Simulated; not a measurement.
## KNiF3: electronic free energy of the static lattice less the lowest against volume, fitted and tested on a withheld row

The database entry behind the starting cell differs from later determinations by our own check (about 0.35 % short), so it need not match the best structure at ambient conditions.

System: KNiF3, 2 K, 2 Ni and 6 F in the cell, space group Pm-3m. From the study “KNiF3: exchange against strain, a fit and a prediction”.

Method: PBEsol with U = 6 eV on Ni d; plane-wave spin-polarised DFT, collinear, PAW, exchange couplings from one run's states; PAW set soft_1. Settings shared by all rows: cutoff 420 eV, 4×8×8 k-mesh, Fermi-Dirac occupations, smearing width 0.05 eV, search for lower states off, 4×8×8 mesh for the sums, bands up to c96, PAW set soft 1, starting moments 0 0 1.7 -1.7 0 0 0 0 0 0 μB.

Each row is one run; the cell is scaled evenly and the fractional positions agree within 0.0002.

Results; the value marked ? is withheld (times on 4 threads of Intel Xeon Platinum 8488C (Sapphire Rapids), shared host):

| volume (Å³/atom) | electronic free energy of the static lattice less the lowest (meV/atom) | time |
| --- | --- | --- |
| 11.325 | 68.28 | 98 s |
| 12.047 | 18.58 | 1.7 min |
| 12.42 | 5.82 | 1.7 min |
| 12.8 | 0.00 | 1.8 min |
| 13.188 | 0.45 | 1.7 min |
| 13.583 | ? | 1.7 min |
| 14.398 | 33.13 | 1.9 min |

**Question.** What electronic free energy of the static lattice less the lowest should the row at volume = 13.583 Å³/atom hold? Fit a suitable law to the other rows.

**Law.** Energy against volume follows the Birch–Murnaghan form, which is a polynomial in the Eulerian strain: third order, a cubic in t = (V/12.8)^(−2/3) − 1. In symbols, E = c0 + c1 t + c2 t² + c3 t³, with electronic free energy of the static lattice less the lowest in meV/atom.

**Fit.** Least squares on 6 rows gives c0 = 0.0026389, c1 = 128.13, c2 = 7714.46 and c3 = 2572.68.

| volume (Å³/atom) | t | computed | fit | computed − fit |
| --- | --- | --- | --- | --- |
| 11.325 | 0.085045 | 68.28 | 68.278 | 0.002 |
| 12.047 | 0.041248 | 18.58 | 18.593 | -0.013 |
| 12.42 | 0.020295 | 5.82 | 5.802 | 0.018 |
| 12.8 | 0 | 0.00 | 0.003 | -0.003 |
| 13.188 | -0.019711 | 0.45 | 0.455 | -0.005 |
| 14.398 | -0.075433 | 33.13 | 33.129 | 0.001 |

The slope vanishes at t = -0.008339, so the minimum lies at V = 12.8 × (1 + t)^(−3/2) = 12.96 Å³/atom. There B = V d²E/dV² = (4/9)(1 + t)² (d²E/dt²) / V = 82.7 GPa.

**Prediction.** At volume = 13.583 Å³/atom, t = -0.038809, so the law predicts 6.499 meV/atom. The computed value is 6.50 meV/atom, within one unit of its last digit of the prediction. The row lies between fitted rows, so this is an interpolation. The miss is of the size of the rounding of the printed values.

[Hosts, paths, dates, database ids (printed as entryN), source tags and the programs' standing remarks are cut or masked in the printed files.]

[Where a cell is said to come from a database of computed structures, the database is the Materials Project.]
